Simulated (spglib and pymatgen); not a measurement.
Space group Cmcm (No. 63); a = 4.6735 Å, b = 10.6387 Å, c = 7.5378 Å, α = 90.00°, β = 90.00°, γ = 90.00°

| atom | site | symmetry | x | y | z |
|---|---|---|---|---|---|
| Ce | 4c | m2m | 0.0000 | 0.0795 | 0.2500 |
| In | 8f | m.. | 0.0000 | 0.3634 | 0.0499 |
| Pd | 4c | m2m | 0.0000 | 0.2047 | 0.7500 |

Generate every atomic position in the conventional cell.

16 atoms, in fractional coordinates:

| atom | x | y | z |
|---|---|---|---|
| Ce | 0.0000 | 0.0795 | 0.2500 |
| Ce | 0.0000 | 0.9205 | 0.7500 |
| Ce | 0.5000 | 0.4205 | 0.7500 |
| Ce | 0.5000 | 0.5795 | 0.2500 |
| In | 0.0000 | 0.3634 | 0.0499 |
| In | 0.0000 | 0.3634 | 0.4501 |
| In | 0.0000 | 0.6366 | 0.5499 |
| In | 0.0000 | 0.6366 | 0.9501 |
| In | 0.5000 | 0.1366 | 0.5499 |
| In | 0.5000 | 0.1366 | 0.9501 |
| In | 0.5000 | 0.8634 | 0.0499 |
| In | 0.5000 | 0.8634 | 0.4501 |
| Pd | 0.0000 | 0.2047 | 0.7500 |
| Pd | 0.0000 | 0.7953 | 0.2500 |
| Pd | 0.5000 | 0.2953 | 0.2500 |
| Pd | 0.5000 | 0.7047 | 0.7500 |

Coordinates from mp-21460 of the Materials Project (computed, not measured). Analysis: spglib and pymatgen, 0.01 Å.
